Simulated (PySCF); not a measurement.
Gas-phase reaction: SnH2 + 2 C2H2 (acetylene) + 3 H2 ⇌ Sn(CH3)4

Method: PySCF energies (xtb for GFN2) plus ideal-gas RRHO corrections (1 bar). † marks an energy on the PBE0/def2-TZVP geometry and frequencies; other levels use their own. All species are closed-shell singlets. Sn: scalar-relativistic def2 core potential, no spin-orbit coupling. SnH2: computed as isolated molecules; such fragments, hydroxides, amides, oligomers or adducts are transient or little studied in the gas.

r2SCAN/def2-TZVP† gives ΔH°(298 K) = -755 kJ.

### Question
What do GFN2-xTB, ωB97M-V/def2-TZVP†, BLYP/def2-TZVP† give?

### Answer
GFN2-xTB: -470 kJ; ωB97M-V/def2-TZVP†: -733 kJ; BLYP/def2-TZVP†: -588 kJ. For scale, ΔH°(298 K) is -755 kJ at this level, -733 kJ at ωB97M-V/def2-TZVP†, and runs from -882 to -470 kJ over the 16 levels computed.
